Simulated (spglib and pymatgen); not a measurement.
```
CELL_PARAMETERS angstrom
     10.11462     0.00000     0.00000
      0.00000     4.23061     0.00000
     -8.09213     0.00000    11.72859
ATOMIC_POSITIONS crystal
  Ba 0.10740 0.49097 0.40225
  Ba 0.89260 0.50903 0.59775
  Ba 0.89260 0.99097 0.09775
  Ba 0.10740 0.00903 0.90225
  Bi 0.63778 0.49521 0.18661
  Bi 0.36222 0.50479 0.81339
  Bi 0.36222 0.99521 0.31339
  Bi 0.63778 0.00479 0.68661
  Se 0.50000 0.50000 0.50000
  Se 0.50000 0.00000 0.00000
  Se 0.22729 0.49664 0.14058
  Se 0.77271 0.50336 0.85942
  Se 0.77271 0.99664 0.35942
  Se 0.22729 0.00336 0.64058
  O  0.15305 0.50614 0.81393
  O  0.84695 0.49386 0.18607
  O  0.84695 0.00614 0.68607
  O  0.15305 0.99386 0.31393
```

**Question.** Convert this structure to an XYZ file.

**Answer.** 
```xyz
18
Lattice="10.1146 0.0000 0.0000 0.0000 4.2306 0.0000 -8.0921 0.0000 11.7286" Properties=species:S:1:pos:R:3 pbc="T T T"
Ba    -2.1687     2.0771     4.7178
Ba     4.1912     2.1535     7.0108
Ba     8.2373     4.1924     1.1465
Ba    -6.2148     0.0382    10.5821
Bi     4.9408     2.0950     2.1887
Bi    -2.9183     2.1356     9.5399
Bi     1.1277     4.2103     3.6756
Bi     0.8948     0.0203     8.0530
Se     1.0112     2.1153     5.8643
Se     5.0573     0.0000     0.0000
Se     1.1614     2.1011     1.6488
Se     0.8611     2.1295    10.0798
Se     4.9072     4.2164     4.2155
Se    -2.8847     0.0142     7.5131
O     -5.0384     2.1413     9.5462
O      7.0609     2.0893     2.1823
O      3.0148     0.0260     8.0466
O     -0.9923     4.2046     3.6820
```

Structure: Materials Project mp-1104988, relaxed with DFT. By spglib and pymatgen, symprec 0.01 Å.
